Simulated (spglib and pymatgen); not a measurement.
**Li$_{2}$Ga structure problem**

```
Li2Ga
1.0
    2.24375    -4.67044     0.00000
    2.24375     4.67044     0.00000
    0.00000     0.00000     4.31002
Li Ga
4 2
Direct
  0.41809   0.58191   0.75000
  0.58191   0.41809   0.25000
  0.24055   0.75945   0.25000
  0.75945   0.24055   0.75000
  0.07743   0.92257   0.75000
  0.92257   0.07743   0.25000
```

Problem. Compute the reciprocal basis b1, b2, b3 (a_i·b_j = 2π δ_ij).

Solution. rows in 1/Å:
```
 1.4002  -0.6727   0.0000
 1.4002   0.6727   0.0000
 0.0000   0.0000   1.4578
```

Zone volume 2.746 Å⁻³.

Problem. How many irreducible k-points remain of a Γ-centred 6×6×5 mesh, with time reversal?

Solution. 39 of 180.

The structure is the DFT-relaxed one (GGA, GGA+U or r2SCAN) of Materials Project entry mp-29210. Worked out with spglib and pymatgen to 0.01 Å.
